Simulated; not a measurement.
## Worked example: self-consistent single point of a (111) slab of SrCl2 (cut from a parent of space group no. 225; 6 atoms in the cell) in the unnamed code

Method: PBE (plane waves, PAW; the unnamed code).

Input:

Input for the unnamed code:
```yaml
crystal:
  lattice:
    - [4.960283, 0.000000, 0.000000]
    - [2.480142, 4.295731, 0.000000]
    - [0.000000, 0.000000, 20.075087]
  atoms:
    - { symbol: Cl, position: [0.000000, 0.000000, 0.348691] }
    - { symbol: Cl, position: [0.666667, 0.666667, 0.449562] }
    - { symbol: Cl, position: [0.333333, 0.333333, 0.550438] }
    - { symbol: Cl, position: [0.000000, 0.000000, 0.651309] }
    - { symbol: Sr, position: [0.333333, 0.333333, 0.399126] }
    - { symbol: Sr, position: [0.666667, 0.666667, 0.600874] }
basis:
  ecutwfc: 420.0
kpoints:
  mp_grid:
    grid: [5, 5, 1]
hamiltonian:
  xc: pbe
  pseudopotentials:
    kind: paw
scf:
  occupations:
    method: fermi_dirac
    width: 0.01
output:
  forces: true
  eigenvalues: true
  stress: true
```

Log, with long lists cut:

```
WARN the atoms were moved onto the symmetric positions of the space group found under crystal.symmetry.tolerance 1.0e-5 (fractional …
WARN dft: RAYON_NUM_THREADS=1 ignored (pool sized by the plan → 1); use --threads N
Pseudopotentials: kind: paw
Pseudopotential: Cl, paw, valence charge 7
Pseudopotential: Sr, paw, valence charge 10
Crystal: 6 atoms, lattice volume = 427.761 Å³
Basis set: ecut = 420 eV, 8377 PW (Γ), exchange–correlation on 72×72×270 points (8 copies of the dense FFT grid, shifted against one another)
Bands: 30, of which v1, the nominal top of the filled ones, is band 24 counted from 1 (23 counted from 0)
Symmetry: 12 space group operations
Space group: P-3m1 (ITA 164), of the structure as read, at distance tolerance 7.5e-5 Å
k-points: 5 of 25
Initial density: superposition of atomic densities (neutral atoms: chi_scale 0, normalization atom), corrected by the library's trained network
Initial wavefunctions: pseudopotential atomic-orbital guess
Eigensolver: davidson
Functional: x = pbe(κ = 0.804, μ = 0.2195149727645171), c = pbe(β = 0.06672455060314922)
SCF iter   1: F=—  HF=-11420.995064 eV  |F-HF|=—  |Δ(HF+E_count)|=         —  Δρ=3.96e-4  dr2=8.68e-4  ethr=1.77e-3  ⟨swp⟩=15.0  Hψ=1128  notcnv=0
all-band conjugate gradients solve this SCF's bands
preconditioner: auto → Resta (q_TF=auto, 1.895 Å⁻¹)
SCF iter   2: F=—  HF=-11420.997632 eV  |F-HF|=—  |Δ(HF+E_count)|=   2.57e-3  Δρ=1.95e-4  dr2=1.67e-4  ethr=1.81e-6  ⟨swp⟩=4.2  Hψ=478  notcnv=0  defer=6
SCF iter   3: F=—  HF=-11420.997883 eV  |F-HF|=—  |Δ(HF+E_count)|=   2.52e-4  Δρ=6.59e-5  dr2=1.37e-5  ethr=3.49e-7  ⟨swp⟩=2.8  Hψ=282  notcnv=0  defer=6
SCF iter   4: F=—  HF=-11420.997970 eV  |F-HF|=—  |Δ(HF+E_count)|=   8.69e-5  Δρ=1.95e-5  dr2=1.52e-6  ethr=2.85e-8  ⟨swp⟩=2.6  Hψ=277  notcnv=0  defer=6
iter 5 did not close the SCF: its close was put off for the readings that it lacked (scf_convergence_deferred on its scf_iter line)
SCF iter   5: F=-11420.997977 eV  HF=-11420.997977 eV  |F-HF|=1.65e-7  |Δ(HF+E_count)|=   6.46e-6  Δρ=4.26e-6  dr2=5.78e-8  ethr=3.18e-9  ⟨swp⟩=2.0  Hψ=229  notcnv=0  defer=6
SCF iter   6: F=-11420.997977 eV  HF=-11420.997977 eV  |F-HF|=3.77e-8  |Δ(HF+E_count)|=   1.63e-7  Δρ=1.27e-6  dr2=5.57e-9  ethr=1.21e-10  ⟨swp⟩=12.0  Hψ=841  notcnv=0
SCF 1 converged in 6 iterations: F = -11420.997977 eV  dr2 = 5.57e-9
SCF converged after 6 iterations
Free energy (F): -11420.997977 eV
Harris-Foulkes:  -11420.997977 eV  (|F-HF|=3.77e-8)
Internal energy: -11420.997977 eV  (E = F + TS)
E sigma→0 (E₀):  -11420.997977 eV
Fermi energy:    -0.430934 eV
--- Per-component energies (eV) ---
  E_band       = -578.563149
  E_kinetic    = 1132.937832
  E_local      = -14848.416691  (includes V_loc(G=0)·N_el)
  E_nonlocal   = 517.207527
  E_hartree    = 6751.103358
  E_xc         = -776.304047
  E_vxc        = -813.499098  (∫ρ·V_xc dr)
  E_paw        = -8026.602021  (= ΣΔE_a)
  E_vpaw       = -68.998567  (= ΣTr[D̂ρ^β])
  E_aug_tail   = 0.000358  (compensation charges beyond the density's cutoff)
  E_ewald      = 3829.075706
  E_smearing   = -0.000000  (= −TS)
  E_closure    = 0.000000  (closes the sum)
  Σ components = -11420.997977   (vs F -11420.997977, Δ=0.00e0)
--- Forces (eV/Å), atoms counted from 1 ---
  atom   1  Cl    -0.00000000     0.00000000    -0.21197984
  atom   2  Cl     0.00000000    -0.00000000     0.05483317
  atom   3  Cl    -0.00000000     0.00000000    -0.05483317
  atom   4  Cl     0.00000000    -0.00000000     0.21197984
  atom   5  Sr     0.00000000    -0.00000000     0.22616679
  atom   6  Sr    -0.00000000     0.00000000    -0.22616679
  max |Σ_I F_I| component: 5.55e-17 eV/Å
--- Stress (GPa, compression-positive) ---
       -0.743965       0.000000      -0.000000
        0.000000      -0.743965       0.000000
       -0.000000       0.000000       0.097662
  P = ⅓ Tr σ = -0.4634 GPa (-4.634 kbar)
  The stress holds the Pulay correction. Without it, at fixed plane waves, as pw.x and ABINIT print it: P = -0.4641 GPa
--- Band table (eV; the first three rows and the last of 5) ---
  k-point 0: bands = ["-35.9892", "-35.9878", "-18.1624", "-18.0405", "-17.9443", "-17.9443", "-17.9382", "-17.9382", "-15.9090", "-15.6700", "-15.1987", "-15.1957", "-4.7464", "-4.7464", "-4.6491", "-4.4001", "-4.4001", "-4.0800", "-3.5267", [...]
  k-point 1: bands = ["-35.9884", "-35.9873", "-18.1498", "-18.0544", "-18.0079", "-17.9937", "-17.9498", "-17.9428", "-15.7839", "-15.5731", "-15.2400", "-15.2284", "-4.8216", "-4.7017", "-4.6678", "-4.3683", "-4.2797", "-4.1767", "-3.7157", [...]
  k-point 2: bands = ["-35.9871", "-35.9865", "-18.1747", "-18.1301", "-18.0464", "-18.0196", "-17.9586", "-17.9503", "-15.6319", "-15.5168", "-15.2334", "-15.2239", "-5.1584", "-4.6632", "-4.6192", "-4.4656", "-4.1533", "-4.0558", "-3.7531", [...]
  k-point 4: bands = ["-35.9867", "-35.9864", "-18.1518", "-18.1234", "-18.0457", "-18.0347", "-17.9952", "-17.9912", "-15.5728", "-15.5184", "-15.2194", "-15.2165", "-5.1206", "-4.8024", "-4.7841", "-4.4601", "-4.1805", "-3.9779", "-3.6201", [...]
```

The run converged in 6 iterations.

The starting cell has typed, rounded lattice constants, without a prior relaxation at this level. The slab is cut from that crystal, and its faces are unrelaxed. Its lattice was rescaled by up to half a per cent. Spin polarisation is off, though cut faces can carry moments; a gap of a slab can lie between surface states.
